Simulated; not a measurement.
Consider Sn vacancy in Ti2SnC (P6_3/mmc), neutral cell. The step: a nearby Sn atom hops onto the vacant site; the atom moves 2.90 Å along (0.91, 0.91, 0.00) of the unit cell; the moving atom starts with neighbours 2 Sn at 3.04, 2 Sn at 3.25, Sn at 3.45; 2 Ti at 2.93, 2 Ti at 2.97, 2 Ti at 3.04 Å and ends with 2 Sn at 3.04, 2 Sn at 3.25, Sn at 3.45; 2 Ti at 2.93, 2 Ti at 2.97, 2 Ti at 3.04 Å. DFT values are from the program (plane-wave PAW, 420 eV unless said) in a cell of 72 host sites, spin-restricted, static, with no finite-size correction. Forms of the defect that were not tried may lie lower. For the PBE band: the saddle point's order was not checked, and it lies on a symmetry element of the cell, where a band can be held.

```json
[
 {"Level": "CHGNet universal potential (has no charge state), its own band", "Forward barrier (eV)": "0.32", "Cost of the band or of the saddle's single point": "-"},
 {"Level": "PBE, a 2×2×1 k-point mesh through Γ, band relaxed", "Forward barrier (eV)": "0.73", "Cost of the band or of the saddle's single point": "very roughly 40 core-minutes"},
 {"Level": "PBE, a 3×3×2 k-point mesh shifted by half a step along c, same geometries", "Forward barrier (eV)": "0.77", "Cost of the band or of the saddle's single point": "about 10 core-minutes (a rough figure)"}
]
```

The program is an electronic-structure code.
